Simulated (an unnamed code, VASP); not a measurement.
## Cross-check of NiH2S2 between VASP and the unnamed code

Aim: how closely do two programs agree when they are given the same cell, functional and k mesh? Of the first pair: The structure shown is the start of the unnamed-code relaxation below; VASP solves that cell, so the two are compared at the walk's first step.

Program: the unnamed code. Level of theory: plane waves, with VASP 6.6.1 beside it; PBE. Results are calculated unless marked as measured.

### Step 1. Starting point

The cell holds 5 atoms: 1 Ni, 2 S and 2 H. Cell: a = 3.851 Å, b = 3.851 Å, c = 33.521 Å, α = 90.0°, β = 90.0°, γ = 60.4°. Vacuum lies along c. The height across the vacuum is the one that the program set for its solve, not the one typed.

### Step 2. The unnamed code: relaxation, PBE

The unnamed code runs on its default PAW (the set named soft_2) files.

The two programs are compared at the cell with which this relaxation starts, whose forces are those of its first step.

input.yaml reads:

```yaml
crystal:
  lattice:
    - [3.85100673, 0.0, 0.0]
    - [1.9024472, 3.34827531, 0.0]
    - [0.0, 0.0, 19.98172411]
  atoms:
    - { symbol: Ni, position: [0.33172704, 0.33172704, 0.5], spin: 1.0 }
    - { symbol: S, position: [0.66345408, 0.66345408, 0.43772273] }
    - { symbol: S, position: [0.0, 0.0, 0.56227727] }
    - { symbol: H, position: [0.66348674, 0.66348674, 0.37837114] }
    - { symbol: H, position: [0.99996735, 0.99996735, 0.62162886] }
  periodic: [true, true, false]
magnetization:
  spin_polarized: true
kpoints:
  mp_grid: { grid: [8, 8, 1] }
scf:
  occupations: { method: fermi_dirac, width: 0.05 }
hamiltonian:
  xc: pbe
  pseudopotentials: { kind: paw }
output:
  forces: true
  stress: true
relax:
  f_tol: 0.02
  max_steps: 50
  cell: {}
```

Launch:

```
$ dft run input.yaml --threads 4 --pin off --max-ram 8192MiB --backend cpu --events-out ev --progress --plain --runs-dir out
```

Numbers of over 12 decimals in the logs are rounded to 6 here.

The log of the run:

```text
Warning: crystal.periodic: the lattice vector that does not repeat stood 0.000° off the slab's normal, 19.982 Å along it as the deck builds it. The run solves the slab on a vector along the normal, 33.521 Å long, with every atom where it was (on the deck's vector they left 15.12 Å outside them, and the widest stretch free of ions among them is 1.24 Å). A fractional position that the run reports is one of the run's ce [...]
crystal.periodic: the lattice vector that does not repeat stood 0.000° off the slab's normal, 19.982 Å along it as the deck builds it. The run solves the slab on a vector along the normal, 33.521 Å long, with every atom where it was (on the deck's vector they left 15.12 Å outside them, and the widest stretch free of ions among them is 1.24 Å). A fractional position that the run reports is one of the run's cell, which [...]
Engine: dft, x86_64-unknown-linux-gnu
Pseudopotentials: kind: paw
Pseudopotential: Ni, paw, valence charge 18, recommended cutoff 420 eV (normal), Ni.paw
Pseudopotential: S, paw, valence charge 6, recommended cutoff 420 eV (normal), S.paw
Pseudopotential: H, paw, valence charge 1, recommended cutoff 420 eV (normal), H.paw
Functional definition: PBE
  parameter kappa = 0.804
  parameter beta = 0.066725
  exchange = pbe_x(kappa = kappa, mu = beta*pi^2/3)
  correlation = pbe_c(beta = beta)
Crystal: 5 atoms, lattice volume = 432.233 Å³
Basis set: ecut = 420 eV, 8501 PW (Γ), exchange–correlation on 54×54×450 points (8 copies of the dense FFT grid, shifted against one another)
Bands: 22, of which v1, the nominal top of the filled ones, is band 16 counted from 1 (15 counted from 0)
Symmetry: 4 space group operations
Space group: C2/m (ITA 12), of the structure as read, at distance tolerance 7.6e-5 Å
Magnetic group: BNS 12.58 (UNI 65), of the structure as read, at distance tolerance 7.6e-5 Å
k-points: 21 of 64
Non-local potential: Ni, projectors of the file, l = 0: 3, l = 1: 2, l = 2: 3, l = 3: 1
Non-local potential: S, projectors of the file, l = 0: 2, l = 1: 2, l = 2: 2
Non-local potential: H, projectors of the file, l = 0: 2, l = 1: 1
PAW form: soft (Blöchl's): semilocal exchange-correlation on the pseudo side does not see the compensation charge
PAW one-centre angular grid: Ni, 590 points (default); XC on 64 Gauss nodes
PAW one-centre angular grid: S, 110 points (default); XC on 64 Gauss nodes
PAW one-centre angular grid: H, 110 points (default); XC on 64 Gauss nodes
Initial density: superposition of atomic densities (neutral atoms: chi_scale 0, normalization atom)
Starting moments: Σ|m| = 1 μB on 1 of 5 sites
[...]
Crystal: 5 atoms, lattice volume = 394.362 Å³
Basis set: ecut = 420 eV, 7725 PW (Γ), exchange–correlation on 50×50×450 points (8 copies of the dense FFT grid, shifted against one another)
iter 1 solved again at ethr=8.77e-8 eV; its pass at ethr=3.10e-3 eV (dr2=2.81e-5 eV) is discarded
SCF iter   1: F=—  HF=-7676.014069 eV  |F-HF|=—  |Δ(HF+E_count)|=         —  Δρ=8.24e-5 (↑7.15e-5 ↓8.24e-5)  dr2=3.53e-5  dr2_m=2.15e-6  M=1.970 μB ∫|m|=2.050 μB  β_m=0.65  ethr=8.77e-8  ⟨swp⟩=3.5  Hψ=5738  notcnv=0
preconditioner: auto → Resta (q_TF=auto, 1.795 Å⁻¹)  ε∞=2.0  [insulator: Δε(μ)=0.232 eV  Ē_g=8.995 eV  σ=0.050 eV  W_gap=0.82  n_scr=18 (ndim 8)  ℏωp=9.2 eV  f_vac=0.798  D(μ)=0.56/eV (n_scr^D=4)  ε∞_Penn≈2.0  vacuum switching on, ρ_ref=5.9e-3 e/Å³]
spin=Collinear: Resta preconditioning applied to the charge; magnetization (m = ρ↑ − ρ↓) channel mixes plain (no charge-response kernel on spin).
SCF iter   2: F=—  HF=-7676.014065 eV  |F-HF|=—  |Δ(HF+E_count)|=   3.19e-6  Δρ=3.18e-5 (↑2.67e-5 ↓3.18e-5)  dr2=4.74e-6  dr2_m=4.25e-7  M=1.970 μB ∫|m|=2.050 μB  β_m=0.64  ethr=8.77e-8  ⟨swp⟩=2.5  Hψ=1319  notcnv=0
SCF iter   3: F=—  HF=-7676.014069 eV  |F-HF|=—  |Δ(HF+E_count)|=   3.20e-6  Δρ=1.55e-5 (↑1.55e-5 ↓1.34e-5)  dr2=1.90e-6  dr2_m=3.55e-8  M=1.971 μB ∫|m|=2.050 μB  β_m=0.53  ethr=1.48e-8  ⟨swp⟩=2.8  Hψ=1773  notcnv=0
SCF iter   4: F=—  HF=-7676.014068 eV  |F-HF|=—  |Δ(HF+E_count)|=   5.19e-7  Δρ=7.38e-6 (↑3.25e-6 ↓7.38e-6)  dr2=2.70e-7  dr2_m=2.65e-8  M=1.970 μB ∫|m|=2.050 μB  β_m=0.54  ethr=5.92e-9  ⟨swp⟩=2.2  Hψ=1579  notcnv=0
SCF iter   5: F=—  HF=-7676.014068 eV  |F-HF|=—  |Δ(HF+E_count)|=   1.26e-8  Δρ=2.63e-6 (↑7.96e-7 ↓2.63e-6)  dr2=1.65e-8  dr2_m=8.42e-9  M=1.970 μB ∫|m|=2.050 μB  β_m=0.77  ethr=8.45e-10  ⟨swp⟩=3.0  Hψ=1600  notcnv=0
SCF iter   6: F=—  HF=-7676.014068 eV  |F-HF|=—  |Δ(HF+E_count)|=   3.24e-8  Δρ=1.56e-6 (↑3.79e-7 ↓1.56e-6)  dr2=9.19e-9  dr2_m=1.80e-9  M=1.970 μB ∫|m|=2.050 μB  β_m=0.75  ethr=5.17e-11  ⟨swp⟩=2.8  Hψ=1619  notcnv=0
SCF iter   7: F=—  HF=-7676.014068 eV  |F-HF|=—  |Δ(HF+E_count)|=   3.21e-9  Δρ=6.08e-7 (↑9.46e-8 ↓6.08e-7)  dr2=1.08e-9  dr2_m=3.79e-10  M=1.970 μB ∫|m|=2.050 μB  β_m=0.87  ethr=2.87e-11  ⟨swp⟩=2.4  Hψ=1563  notcnv=0
SCF iter   8: F=-7676.014068 eV  HF=-7676.014068 eV  |F-HF|=2.81e-10  |Δ(HF+E_count)|=  9.87e-10  Δρ=2.28e-7 (↑7.70e-8 ↓2.28e-7)  dr2=2.92e-10  dr2_m=2.47e-11  M=1.970 μB ∫|m|=2.050 μB  ethr=3.37e-12  ⟨swp⟩=2.9  Hψ=3873  notcnv=0
SCF 9 converged in 8 iterations: F = -7676.014068 eV  dr2 = 2.92e-10
relax step   9: F+E_penalty+E_count = -7676.01406821 eV  Δ(F+E_penalty+E_count) = -6.255e-5 eV  max|allowed force component| = 3.659e-4 eV/Å  Δτ_max = 0.0042 Å  P = -0.002 N/m  Ω = 394.362 Å³  energy of the carried Pulay correction = +2.071e-5 eV  fix = [c, alpha, beta]  reactions: c -0.000 N/m; alpha +0.000, beta +0.000 N/m/rad  (8 SCF iters, dr2 threshold 2.98e-9 eV, accepted)
iter 1 solved again at ethr=7.23e-7 eV; its pass at ethr=3.10e-3 eV (dr2=2.31e-4 eV) is discarded
SCF iter   1: F=—  HF=-7676.013362 eV  |F-HF|=—  |Δ(HF+E_count)|=         —  Δρ=1.96e-5 (↑8.35e-6 ↓1.96e-5)  dr2=4.33e-8  dr2_m=4.26e-7  M=1.970 μB ∫|m|=2.050 μB  β_m=0.65  ethr=7.23e-7  ⟨swp⟩=4.4  Hψ=9520  notcnv=0
eigensolver tolerance schedule: the retry pair's looser diagonalisation over-reported the residual by 5334.66 of it (diagonalisation noise at an unbounded share of the residual, at the tolerance the schedule requests for it); recorded, not acted on — ethr = c·dr2/N_el stays at c = 1.0e-1
preconditioner: auto → Resta (q_TF=auto, 1.795 Å⁻¹)  ε∞=2.0  [insulator: Δε(μ)=0.231 eV  Ē_g=8.969 eV  σ=0.050 eV  W_gap=0.82  n_scr=18 (ndim 8)  ℏωp=9.2 eV  f_vac=0.798  D(μ)=0.56/eV (n_scr^D=4)  ε∞_Penn≈2.0  vacuum switching on, ρ_ref=5.8e-3 e/Å³]
spin=Collinear: Resta preconditioning applied to the charge; magnetization (m = ρ↑ − ρ↓) channel mixes plain (no charge-response kernel on spin).
SCF iter   2: F=—  HF=-7676.013874 eV  |F-HF|=—  |Δ(HF+E_count)|=   5.12e-4  Δρ=6.89e-6 (↑2.99e-6 ↓6.89e-6)  dr2=8.87e-9  dr2_m=5.23e-8  M=1.970 μB ∫|m|=2.050 μB  β_m=0.64  ethr=1.35e-10  ⟨swp⟩=5.1  Hψ=3121  notcnv=0
SCF iter   3: F=—  HF=-7676.014032 eV  |F-HF|=—  |Δ(HF+E_count)|=   1.58e-4  Δρ=1.46e-6 (↑1.46e-6 ↓1.37e-6)  dr2=2.42e-8  dr2_m=1.39e-10  M=1.970 μB ∫|m|=2.050 μB  β_m=0.50  ethr=2.77e-11  ⟨swp⟩=3.3  Hψ=2220  notcnv=0
SCF iter   4: F=—  HF=-7676.014034 eV  |F-HF|=—  |Δ(HF+E_count)|=   1.72e-6  Δρ=3.25e-7 (↑1.26e-7 ↓3.25e-7)  dr2=1.04e-9  dr2_m=7.69e-11  M=1.970 μB ∫|m|=2.050 μB  β_m=0.54  ethr=2.77e-11  ⟨swp⟩=2.1  Hψ=1627  notcnv=0
SCF iter   5: F=—  HF=-7676.014044 eV  |F-HF|=—  |Δ(HF+E_count)|=   9.98e-6  Δρ=1.25e-7 (↑1.25e-7 ↓8.85e-8)  dr2=2.54e-10  dr2_m=1.50e-11  M=1.970 μB ∫|m|=2.050 μB  β_m=0.66  ethr=3.25e-12  ⟨swp⟩=3.7  Hψ=2124  notcnv=0
SCF iter   6: F=—  HF=-7676.014044 eV  |F-HF|=—  |Δ(HF+E_count)|=   9.90e-8  Δρ=5.56e-8 (↑3.14e-8 ↓5.56e-8)  dr2=2.86e-11  dr2_m=1.84e-12  M=1.970 μB ∫|m|=2.050 μB  β_m=0.74  ethr=1.00e-12  ⟨swp⟩=2.0  Hψ=1357  notcnv=0
SCF iter   7: F=—  HF=-7676.014044 eV  |F-HF|=—  |Δ(HF+E_count)|=   1.25e-8  Δρ=1.92e-8 (↑8.86e-9 ↓1.92e-8)  dr2=2.56e-12  dr2_m=1.88e-13  M=1.970 μB ∫|m|=2.050 μB  β_m=0.87  ethr=1.00e-12  ⟨swp⟩=1.3  Hψ=937  notcnv=0
SCF iter   8: F=-7676.014044 eV  HF=-7676.014044 eV  |F-HF|=5.09e-11  |Δ(HF+E_count)|=  8.33e-10  Δρ=1.84e-8 (↑4.48e-9 ↓1.84e-8)  dr2=7.16e-13  dr2_m=4.56e-13  M=1.970 μB ∫|m|=2.050 μB  ethr=1.00e-12  ⟨swp⟩=5.6  Hψ=4363  notcnv=0
SCF 10 converged in 8 iterations: F = -7676.014044 eV  dr2 = 7.16e-13
relax step  10: F+E_penalty+E_count = -7676.01404406 eV  Δ(F+E_penalty+E_count) = +2.415e-5 eV  max|allowed force component| = 3.661e-4 eV/Å  Δτ_max = 0.0000 Å  P = -0.002 N/m  Ω = 394.362 Å³  fix = [c, alpha, beta]  reactions: c -0.000 N/m; alpha +0.000, beta +0.000 N/m/rad  stress off target by 9.07e-3 N/m on what of the cell is left free  SCF on the basis re-selected at this cell (its energy is not comparable with the rows above)  (8 SCF iters)
basis re-selected at this cell: Δ(F+E_penalty+E_count) = +2.415e-5 eV, ΔP = +0.000 N/m vs the last step (what re-selecting the basis moved, of the pressure what is left beyond the Pulay correction that the steps carried, after the strain that the cell walked since its last selection, with what the two solves' SCF thresholds leave and, on support functions, any second-order correction that the steps lacked; it is no m [...]
SCF converged after 8 iterations
Magnetization: 1.9704 μB (16.9852 up, 15.0148 down)
Absolute magnetization: 2.0495 μB (∫|ρ↑−ρ↓|, with the PAW one-centre terms)
Spin contamination: 0.0059 ħ² per cell (⟨S²⟩ above its minimum at these occupations)
Per-site moments (μB) at R_I (Å): [(1.309795, 0.993963), (0.059401, 0.560736), (0.059401, 0.560736), (0.00593402, 0.560736), (0.00593402, 0.560736)]
Free energy (F): -7676.014044 eV
Harris-Foulkes:  -7676.014044 eV  (|F-HF|=5.09e-11)
Internal energy: -7676.007874 eV  (E = F + TS)
E sigma→0 (E₀):  -7676.010959 eV
Entropy (-TS):   -0.006170 eV (-1.234 meV/atom)
Fermi energy:    -3.306577 eV
--- Per-component energies (eV) ---
  E_band       = -825.641888
  E_kinetic    = 519.373090
  E_local      = -61959.383068  (includes V_loc(G=0)·N_el)
  E_nonlocal   = 699.559588
  E_hartree    = 30379.509234
  E_xc         = -294.751818
  E_vxc        = -304.390432  (∫ρ·V_xc dr)
  E_paw        = -2833.702972  (= ΣΔE_a)
  E_vpaw       = -539.817631  (= ΣTr[D̂ρ^β])
  E_aug_tail   = -0.001816  (compensation charges beyond the density's cutoff)
  E_ewald      = 25813.389889
  E_smearing   = -0.006170  (= −TS)
  E_closure    = 0.000000  (closes the sum)
  Σ components = -7676.014044   (vs F -7676.014044, Δ=0.00e0)
--- Forces (eV/Å), atoms counted from 1 ---
  atom   1  Ni     0.00000000     0.00000000     0.00000000
  atom   2  S     -0.00001816    -0.00001057    -0.00000061
  atom   3  S      0.00001816     0.00001057     0.00000061
  atom   4  H      0.00036606     0.00021303    -0.00003627
  atom   5  H     -0.00036606    -0.00021303     0.00003627
  max |Σ_I F_I| component: 5.42e-20 eV/Å
--- 2D stress c σ (N/m, compression-positive) ---
        0.001517       0.006160      -0.000000
        0.006160      -0.005483       0.000000
       -0.000000       0.000000      -0.000000
  P = ½ c Tr σ = -0.0020 N/m
--- Relaxed structure (8 steps of the walk, 8 accepted, 2 SCFs on fresh bases) ---
  F+E_penalty+E_count = -7676.01404406 eV   max|allowed force component| = 3.661e-4 eV/Å   (the final SCF, on the basis selected at the relaxed cell)
  cell:  # Å, volume = 394.3624 Å³
    - [3.685158, 0.011788, 0]
    - [1.830765, 3.198254, 0]
    - [0, 0, 33.521417]
  atoms:
    - { symbol: Ni, position: [0.331727, 0.331727, 0.298044] }
    - { symbol: S, position: [0.665067, 0.665067, 0.264287] }
    - { symbol: S, position: [-0.00161327, -0.00161327, 0.331801] }
    - { symbol: H, position: [0.664854, 0.664854, 0.223735] }
    - { symbol: H, position: [0.998600, 0.998600, 0.372353] }
```

Run time: 47 s. Hardware: 4 threads of Intel Xeon Platinum 8488C (Sapphire Rapids), shared host; peak memory 1 GiB.

(Continued in part 2 of 2.)

[Lines on the potential files, build, host, timing and source positions are cut from VASP's logs without a mark.]

[Logs are printed without paths, hosts, clocks, repeated set-up lines and the standing remarks that a program may print on its own settings, such as how far it seeks lower states.]

[Hosts, paths, dates, database ids (printed as entryN), source tags and the programs' standing remarks are cut or masked in the printed files.]

[VASP runs that did not converge can be left out without a line of their own.]
